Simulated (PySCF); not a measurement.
Gas-phase reaction: 3 SiH2F + 3 SiF3 ⇌ 3 SiF4 + c-Si3H6

Energies from PySCF (xtb for GFN2), thermal terms from the rigid-rotor harmonic-oscillator model, ideal gas at 1 bar. † marks an energy on the PBE0/def2-TZVP geometry and frequencies; other levels use their own. CCSD(T) freezes the core. Open shells (unrestricted): SiH2F (multiplicity 2), SiF3 (multiplicity 2); the rest are closed-shell singlets. GFN2 has no spin-polarisation term. B3LYP is the form with VWN-RPA correlation. SiH2F, c-Si3H6: computed as isolated molecules; such fragments, hydroxides, amides, oligomers or adducts are transient or little studied in the gas. CCSD(T) isn't extrapolated to the basis-set limit; its ΔH°(298 K) is -1003.5 kJ in def2-SVP and -1031.0 kJ in def2-TZVPP. The harmonic model lacks anharmonicity and excited electronic states, which grow with temperature; levels with a mode under 35 cm⁻¹ are left out.

ΔH° and ΔS° at 298 K: B3LYP/def2-TZVP† -930 kJ, -440 J/K; BLYP/def2-TZVP† -878 kJ, -440 J/K; CCSD(T)/def2-SVP† -1004 kJ, -440 J/K; GFN2-xTB -811 kJ, -416 J/K.

Q: With the heat capacities included, give log10 K (1 bar) at 600, 1200, 1600, 2000, 2500 K from B3LYP/def2-TZVP†, BLYP/def2-TZVP†, CCSD(T)/def2-SVP†, GFN2-xTB.

A: 
```csv
T (K),B3LYP/def2-TZVP†,BLYP/def2-TZVP†,CCSD(T)/def2-SVP†,GFN2-xTB
600,58.2,53.7,64.6,49.1
1200,18.4,16.1,21.6,14.4
1600,8.6,6.9,11.0,5.9
2000,2.8,1.5,4.7,0.9
2500,-1.7,-2.8,-0.2,-3.0
```
